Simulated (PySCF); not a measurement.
Gas-phase reaction: 2 N + 6 CH₃ ⇌ 2 CH₃NH₂ + C₄H₈ (cis-2-butene)

Computed with PySCF and rigid-rotor harmonic-oscillator thermochemistry at 1 bar. † marks an energy on the PBE0/def2-TZVP geometry and frequencies; other levels use their own. MP2 and CCSD(T) freeze the core. 6-31G* has spherical d functions here. Open shells (unrestricted): N (multiplicity 4), CH₃ (multiplicity 2); the rest are closed-shell singlets. B3LYP is the form with VWN-RPA correlation. MP2 isn't extrapolated to the basis-set limit. CCSD(T) isn't extrapolated to the basis-set limit.

```json
[
 {"level": "B3LYP/6-31G*", "ΔH°(298 K), kJ": "-1809"},
 {"level": "CCSD(T)/def2-SVP†", "ΔH°(298 K), kJ": "-1726"},
 {"level": "HF/def2-TZVP†", "ΔH°(298 K), kJ": "…"},
 {"level": "MP2/def2-SVP†", "ΔH°(298 K), kJ": "…"},
 {"level": "PBE0/def2-QZVP†", "ΔH°(298 K), kJ": "…"},
 {"level": "r2SCAN/def2-TZVP†", "ΔH°(298 K), kJ": "-1744"},
 {"level": "LDA/def2-TZVP†", "ΔH°(298 K), kJ": "-2360"},
 {"level": "ωB97X-V/def2-TZVP†", "ΔH°(298 K), kJ": "…"}
]
```

Q: Some entries are withheld; supply them.

A: 
- HF/def2-TZVP†, ΔH°(298 K), kJ: -944
- MP2/def2-SVP†, ΔH°(298 K), kJ: -1802
- PBE0/def2-QZVP†, ΔH°(298 K), kJ: -1864
- ωB97X-V/def2-TZVP†, ΔH°(298 K), kJ: -1898
